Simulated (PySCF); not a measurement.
Gas-phase reaction: Ga(CH3)2Cl + 3 GaH2Cl → 2 CH3Cl + 2 GaH3 + 2 GaCl

Energies from PySCF, thermal terms from the rigid-rotor harmonic-oscillator model, ideal gas at 1 bar. † marks an energy on the PBE0/def2-TZVP geometry and frequencies; other levels use their own. MP2 freezes the core. 6-31G* has spherical d functions here. All species are closed-shell singlets. B3LYP is the form with VWN-RPA correlation. Ga: all electrons, no relativistic terms. Methyl groups turn as free rotors in Ga(CH3)2Cl. Ga(CH3)2Cl, GaH2Cl, GaH3: computed as isolated molecules; such fragments, hydroxides, amides, oligomers or adducts are transient or little studied in the gas. MP2 isn't extrapolated to the basis-set limit; its ΔH°(298 K) is 439.9 kJ in def2-SVP and 431.7 kJ in def2-TZVPP. The harmonic model lacks anharmonicity and excited electronic states, which grow with temperature; levels with a mode under 35 cm⁻¹ are left out.

ΔH° and ΔS° at 298 K: B3LYP/def2-TZVP† 310 kJ, 237 J/K; HF/6-31G* 336 kJ, 241 J/K; HF/def2-TZVP† 352 kJ, 237 J/K; MP2/def2-SVP† 440 kJ, 237 J/K; PBE/def2-SVP 359 kJ, 235 J/K; PBE/def2-TZVP† 336 kJ, 237 J/K.

Problem. With the heat capacities included, give log10 K (1 bar) at 500, 600, 1600, 2000, 2500 K from B3LYP/def2-TZVP†, HF/6-31G*, HF/def2-TZVP†, MP2/def2-SVP†, PBE/def2-SVP, PBE/def2-TZVP†.

Solution. 
```tsv
T (K)	B3LYP/def2-TZVP†	HF/6-31G*	HF/def2-TZVP†	MP2/def2-SVP†	PBE/def2-SVP	PBE/def2-TZVP†
500	-20.1	-22.6	-24.5	-33.7	-25.3	-22.9
600	-14.8	-16.9	-18.5	-26.1	-19.1	-17.1
1600	1.3	0.7	-0.1	-2.9	-0.3	0.4
2000	3.1	2.7	2.0	-0.3	1.8	2.4
2500	4.6	4.2	3.7	1.8	3.5	4.0
```
